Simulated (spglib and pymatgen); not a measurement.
ZrPbO$_{3}$: orthorhombic, a = 6.0423 Å, b = 11.9561 Å, c = 8.3861 Å, α = 90.00°, β = 90.00°, γ = 90.00°.

Question: Compute d for (0 -2 3) and (1 3 -2) and their interplanar angle.

Answer: d(0 -2 3) = 2.532 Å, d(1 3 -2) = 2.606 Å, angle between normals 147.1°; both lie in the zone [-5 3 2].

Question: Compute d for (3 -1 0) and (-1 2 0) and their interplanar angle.

Answer: d(3 -1 0) = 1.986 Å, d(-1 2 0) = 4.250 Å, angle between normals 144.3°; both lie in the zone [001].

Question: Compute d for (113) and (203) and their interplanar angle.

Answer: d(113) = 2.482 Å, d(203) = 2.052 Å, angle between normals 21.5°; both lie in the zone [3 3 -2].

The structure is the DFT-relaxed one (GGA, GGA+U or r2SCAN) of Materials Project entry mp-647557. Analysis: spglib and pymatgen, 0.01 Å.
